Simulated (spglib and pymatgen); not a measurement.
The cell below is in an arbitrary setting: basis, origin, orientation and order of atoms are not standard.

```xyz
24
Lattice="-1.2427 -12.2922 6.8977 2.5099 -9.4886 -1.9436 3.1826 4.3953 8.4061" Properties=species:S:1:pos:R:3 pbc="T T T"
Cd     2.0073     0.8492     6.8776
Cd    -0.2290   -13.5660     5.2318
Cd     1.9490   -10.5580    10.9847
Cd     0.5632   -16.5610     4.6184
Ir     0.8673    -6.1039     2.4018
Ir     2.2507    -4.1934     6.0558
Ir     2.6391   -15.2669     9.1104
Ir     2.2862   -11.4680     1.3031
Pr     2.7371    -7.0373    10.7249
Pr     2.2052    -8.6812     2.1525
Pr     0.8371   -12.2893     8.2358
Pr     3.0714   -14.5792     6.3114
Pr     4.2877   -12.8993     9.5242
Pr     1.1921    -3.4698     1.1562
Pr     2.2599   -11.2263     4.8835
Pr     4.3712   -15.4514    12.2480
Pr     2.3953   -18.1802     7.0292
Pr     3.4666    -9.5598     8.0708
Pr     3.4231    -5.4659     3.6890
Pr     4.1714    -5.9657     7.3458
Pr     2.2313   -14.0572     2.6777
Pr     1.3082    -7.6286     5.6205
Pr     2.4394    -1.7471     4.4507
Pr     3.2121    -2.3392     8.0886
```

Find the space group, the conventional cell and the occupied Wyckoff positions.

Cubic, point group -43m, Pearson symbol cF96; the primitive cell holds 24 atoms. Sites, in one of the equivalent choices of origin:

Space group F-43m (No. 216); a = b = c = 14.150 Å, α = β = γ = 90.00°

```csv
atom,site,symmetry,x,y,z
Pr,16e,.3m,0.9020,0.9020,0.9020
Pr,24g,2.mm,0.0589,0.2500,0.2500
Pr,24f,2.mm,0.0000,0.0000,0.3104
Cd,16e,.3m,0.6711,0.6711,0.6711
Ir,16e,.3m,0.1087,0.1087,0.1087
```

The structure is the DFT-relaxed one (GGA, GGA+U or r2SCAN) of Materials Project entry mp-1209709. (spglib and pymatgen; tolerance 0.01 Å.)
